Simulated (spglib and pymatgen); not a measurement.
# Rb$_{2}$NaDyCl$_{6}$: a form to analyse

The cell below is in an arbitrary setting: basis, origin, orientation and order of atoms are not standard.

```xyz
10
Lattice="0.0000 -5.3054 -5.3054 0.0000 5.3054 -5.3054 5.3054 0.0000 5.3054" Properties=species:S:1:pos:R:3 pbc="T T T"
Cl     0.2587    -3.3065    -3.8490
Cl     2.8726    -0.6149     1.4564
Cl     2.8726    -0.6926    -3.8490
Cl     2.8726    -3.3065    -1.2351
Cl     2.8726     1.9989    -1.1574
Cl     0.1811     1.9989    -3.8490
Dy     2.8726    -3.3065    -3.8490
Na     2.8726     1.9989    -3.8490
Rb     0.2199    -0.6538    -6.5017
Rb     0.2199    -0.6538    -1.1963
```

Question: Find the space group, the conventional cell and the occupied Wyckoff positions.

Answer: Cubic, point group m-3m, Pearson symbol cF40; the primitive cell holds 10 atoms. Sites, in one of the equivalent choices of origin:

Space group Fm-3m (No. 225); a = b = c = 10.6108 Å, α = β = γ = 90.00°

| atom | site | symmetry | x | y | z |
|---|---|---|---|---|---|
| Rb | 8c | -43m | 0.2500 | 0.2500 | 0.2500 |
| Na | 4b | m-3m | 0.5000 | 0.5000 | 0.5000 |
| Dy | 4a | m-3m | 0.0000 | 0.0000 | 0.0000 |
| Cl | 24e | 4m.m | 0.0000 | 0.0000 | 0.2463 |

Coordinates from mp-1114023 of the Materials Project (computed, not measured). Worked out with spglib and pymatgen to 0.01 Å.
